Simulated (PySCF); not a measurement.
C2H3AuN, charge +1, singlet, geometry from GFN2-xTB (such geometries of metal compounds can be far from the true shape) (the multiplicity is a formal guess) (core potentials on Au); M062X/def2-SVP (PySCF).

Here is a job for PySCF.
```python
from pyscf import gto, scf, dft

mol = gto.M(
    atom='''
Au   -0.52522233   -0.38691198   -0.31927278
C     2.66227438    1.95706220    1.62592323
N     1.67108069    1.23289944    1.01238363
C     0.84107640    0.62454524    0.50220042
H     2.36765786    3.00768934    1.67716498
H     3.58812207    1.86558884    1.05348924
H     2.81911464    1.57282779    2.63646796
''',
    basis='def2-svp',
    ecp={'Au': 'def2-svp'},
    charge=1,
    verbose=4,
)

mf = dft.RKS(mol)
mf.xc = 'm062x'
mf.DIIS = scf.ADIIS
mf.kernel()
mf.analyze()
```

What the program printed (banner, timings and long lists left out):

```
PySCF version 2.14.0

[INPUT] verbose = 4
[INPUT] num. atoms = 7
[INPUT] num. electrons = 40
[INPUT] charge = 1
[INPUT] spin (= nelec alpha-beta = 2S) = 0
[INPUT] symmetry False subgroup None
[INPUT] Mole.unit = angstrom
[INPUT] Symbol           X                Y                Z      unit          X                Y                Z       unit  Magmom
[...]
nuclear repulsion = 136.31649178913
number of shells = 39
number of NR pGTOs = 150
number of NR cGTOs = 89
basis = def2-svp
ecp = {'Au': 'def2-svp'}

******** <class 'pyscf.dft.rks.RKS'> ********
method = RKS
initial guess = minao
damping factor = 0
level_shift factor = 0
DIIS = <class 'pyscf.scf.diis.ADIIS'>
diis_start_cycle = 1
diis_space = 8
diis_damp = 0
SCF conv_tol = 1e-09
SCF conv_tol_grad = None
SCF max_cycles = 50
direct_scf = True
direct_scf_tol = 1e-13
XC library pyscf.dft.libxc version 7.1.2
    S. Lehtola, C. Steigemann, M. J. T. Oliveira, and M. A. L. Marques,  SoftwareX 7, 1–5 (2018)
XC functionals = m062x
    Y. Zhao and D. G. Truhlar,  Theor. Chem. Acc. 120, 215 (2008)
    Y. Zhao and D. G. Truhlar,  Theor. Chem. Acc. 120, 215 (2008)
radial grids:
    Treutler-Ahlrichs [JCP 102, 346 (1995); DOI:10.1063/1.469408] (M4) radial grids

becke partition: Becke, JCP 88, 2547 (1988); DOI:10.1063/1.454033
pruning grids: <function nwchem_prune>
grids dens level: 3
symmetrized grids: False
atomic radii adjust function: <function treutler_atomic_radii_adjust>
small_rho_cutoff = 0
Set gradient conv threshold to 3.16228e-05
Initial guess from minao.
tot grids = 95872
init E= -257.01019875424

WARN: HOMO -0.600576850628752 == LUMO -0.600556947789134

cycle= 1 E= -265.393092499337  delta_E= -8.38  |g|=  2.3  |ddm|= 10.6
[...]
cycle= 2 E= -223.237040810192  delta_E= 42.2  |g|= 8.06  |ddm|= 29.5
[...]
cycle= 3 E= -266.329597883763  delta_E= -43.1  |g|= 2.61  |ddm|= 28.6
[...]
cycle= 4 E= -267.783129853109  delta_E= -1.45  |g|= 0.806  |ddm|=  2.7
[...]
cycle= 5 E= -267.681724933268  delta_E= 0.101  |g|= 1.07  |ddm|= 1.74
[...]
cycle= 6 E= -267.938409540777  delta_E= -0.257  |g|= 0.0967  |ddm|= 0.861
[...]
cycle= 7 E= -267.939221127557  delta_E= -0.000812  |g|= 0.0934  |ddm|= 0.168
[...]
cycle= 8 E= -267.941153048019  delta_E= -0.00193  |g|= 0.0317  |ddm|= 0.111
[...]
cycle= 9 E= -267.940917078684  delta_E= 0.000236  |g|= 0.0477  |ddm|= 0.053
[...]
cycle= 10 E= -267.941384173585  delta_E= -0.000467  |g|= 0.0063  |ddm|= 0.0308
[...]
cycle= 11 E= -267.941385140428  delta_E= -9.67e-07  |g|= 0.00711  |ddm|= 0.0169
[...]
cycle= 12 E= -267.941395794533  delta_E= -1.07e-05  |g|= 0.00165  |ddm|= 0.00657
[...]
cycle= 13 E= -267.941395185872  delta_E= 6.09e-07  |g|= 0.00271  |ddm|= 0.00447
[...]
cycle= 14 E= -267.941396679399  delta_E= -1.49e-06  |g|= 0.000233  |ddm|= 0.00164
[...]
cycle= 15 E= -267.941396718903  delta_E= -3.95e-08  |g|= 0.000226  |ddm|= 0.00093
[...]
cycle= 16 E= -267.941396723488  delta_E= -4.58e-09  |g|= 0.000248  |ddm|= 0.000697
[...]
cycle= 17 E= -267.941396736459  delta_E= -1.3e-08  |g|= 0.000102  |ddm|= 0.000308
[...]
cycle= 18 E= -267.941396735601  delta_E= 8.58e-10  |g|= 0.000132  |ddm|= 0.000229
[...]
cycle= 19 E= -267.941396739279  delta_E= -3.68e-09  |g|= 2.41e-05  |ddm|= 8.14e-05
[...]
cycle= 20 E= -267.941396739459  delta_E= -1.8e-10  |g|= 7.93e-06  |ddm|= 2.89e-05
[...]
Extra cycle  E= -267.941396739507  delta_E= -4.79e-11  |g|= 8.42e-06  |ddm|= 3.72e-05
converged SCF energy = -267.941396739507
**** SCF Summaries ****
Total Energy =                        -267.941396739506786
Nuclear Repulsion Energy =             136.316491789130140
One-electron Energy =                 -677.785479542025882
Two-electron Energy =                  273.527591013388928
Two-electron Coulomb Energy =          304.782856189539530
DFT Exchange-Correlation Energy =      -31.255265176150630
HOMO-LUMO gap [eV] =                     8.260180947797016
**** MO energy ****
[...]
WARN: System has nonzero charge 1; the dipole moment is origin-dependent.
Location of origin: [0. 0. 0.]

Dipole moment(X, Y, Z, Debye):  3.16801,  2.32081,  1.94987
```
